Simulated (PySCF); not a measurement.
Gas-phase reaction: SnCl3 + Cl ⇌ SnCl4

Computed with PySCF (xtb for GFN2) and rigid-rotor harmonic-oscillator thermochemistry at 1 bar. † marks an energy on the PBE0/def2-TZVP geometry and frequencies; other levels use their own. MP2 freezes the core. Open shells (unrestricted): SnCl3 (multiplicity 2), Cl (multiplicity 2, electronic degeneracy 6); the rest are closed-shell singlets. GFN2 has no spin-polarisation term. Spin-orbit splitting is ignored; it lowers the true energy and changes the entropy of Cl. Sn: scalar-relativistic def2 core potential, no spin-orbit coupling. SnCl3: computed as isolated molecules; such fragments, hydroxides, amides, oligomers or adducts are transient or little studied in the gas. MP2 isn't extrapolated to the basis-set limit; its ΔH°(298 K) is -343.1 kJ in def2-SVP and -367.3 kJ in def2-TZVPP. The harmonic model lacks anharmonicity and excited electronic states, which grow with temperature; levels with a mode under 35 cm⁻¹ are left out. Soft modes under 120 cm⁻¹ make the harmonic entropy rough for SnCl3, SnCl4.

ΔH° and ΔS° at 298 K: GFN2-xTB -226 kJ, -149 J/K; HF/def2-TZVP† -251 kJ, -152 J/K; MP2/def2-SVP† -343 kJ, -152 J/K; MP2/def2-TZVPP† -367 kJ, -152 J/K; PBE/def2-TZVP† -329 kJ, -152 J/K.

Q: With the heat capacities included, give log10 K (1 bar) at 500, 800, 1200, 1600, 1800 K from GFN2-xTB, HF/def2-TZVP†, MP2/def2-SVP†, MP2/def2-TZVPP†, PBE/def2-TZVP†.

A: 
```csv
T (K),GFN2-xTB,HF/def2-TZVP†,MP2/def2-SVP†,MP2/def2-TZVPP†,PBE/def2-TZVP†
500,15.8,18.3,27.9,30.5,26.5
800,7.0,8.5,14.5,16.1,13.6
1200,2.2,3.1,7.1,8.1,6.5
1600,-0.3,0.4,3.4,4.2,3.0
1800,-1.1,-0.5,2.2,2.9,1.8
```
